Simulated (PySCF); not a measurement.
Gas-phase reaction: 4 HSiNH2 = N2 + 2 Si2N + 6 H2

Method: PySCF energies plus ideal-gas RRHO corrections (1 bar). † marks an energy on the PBE0/def2-TZVP geometry and frequencies; other levels use their own. Open shells (unrestricted): Si2N (multiplicity 2); the rest are closed-shell singlets. Spin-orbit splitting is ignored; it lowers the true energy and changes the entropy of Si2N. B3LYP is the form with VWN-RPA correlation. HSiNH2: computed as isolated molecules; such fragments, hydroxides, amides, oligomers or adducts are transient or little studied in the gas.

B3LYP/def2-TZVP† gives ΔH°(298 K) = 311 kJ.

**Question.** What do PBE0/def2-TZVP, BLYP/def2-TZVP†, PBE/def2-SVP give?

**Answer.** PBE0/def2-TZVP: 400 kJ; BLYP/def2-TZVP†: 231 kJ; PBE/def2-SVP: 379 kJ. For scale, ΔH°(298 K) is 311 kJ at this level, 383 kJ at ωB97M-V/def2-TZVP†, and runs from 231 to 660 kJ over the 14 levels computed.
